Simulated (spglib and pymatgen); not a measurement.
Space group Pbcn (No. 60); a = 15.081 Å, b = 5.820 Å, c = 5.258 Å, α = 90.00°, β = 90.00°, γ = 90.00°

```tsv
atom	site	symmetry	x	y	z
Ca	4c	.2.	0.0000	0.2211	0.7500
Nb	8d	1	0.1649	0.3136	0.2994
O	8d	1	0.2575	0.1382	0.1246
O	8d	1	0.0989	0.4301	0.0076
O	8d	1	0.0878	0.0961	0.4058
```

Primitive lattice vectors (Å):
```
15.0815   0.0000   0.0000
 0.0000   5.8197   0.0000
 0.0000   0.0000   5.2575
```

Q: Compute the reciprocal basis b1, b2, b3 (a_i·b_j = 2π δ_ij).

A: rows in 1/Å:
```
0.4166  0.0000  0.0000
0.0000  1.0796  0.0000
0.0000  0.0000  1.1951
```

Zone volume 0.5375 Å⁻³.

Q: How many irreducible k-points remain of a Γ-centred 4×6×6 mesh, with time reversal?

A: 48 of 144.

The structure is the DFT-relaxed one (GGA, GGA+U or r2SCAN) of Materials Project entry mp-17101. Analysis: spglib and pymatgen, 0.01 Å.
